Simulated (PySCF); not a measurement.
Gas-phase reaction: 2 SiHCl2 + Si2H5 → 4 SiHCl + 3 H

Method: PySCF energies plus ideal-gas RRHO corrections (1 bar). † marks an energy on the PBE0/def2-TZVP geometry and frequencies; other levels use their own. 6-31G* has spherical d functions here. Open shells (unrestricted): SiHCl2 (multiplicity 2), Si2H5 (multiplicity 2), H (multiplicity 2); the rest are closed-shell singlets. SiHCl2, Si2H5, SiHCl: computed as isolated molecules; such fragments, hydroxides, amides, oligomers or adducts are transient or little studied in the gas.

PBE/def2-SVP gives ΔH°(298 K) = 955 kJ.

What do BLYP/def2-TZVP†, HF/6-31G*, ωB97X-V/def2-TZVP† give?

BLYP/def2-TZVP†: 897 kJ; HF/6-31G*: 859 kJ; ωB97X-V/def2-TZVP†: 989 kJ. For scale, ΔH°(298 K) is 955 kJ at this level, 918 kJ at ωB97M-V/def2-TZVP†, and runs from 859 to 1061 kJ over the 20 levels computed († marks an energy on the PBE0/def2-TZVP geometry).
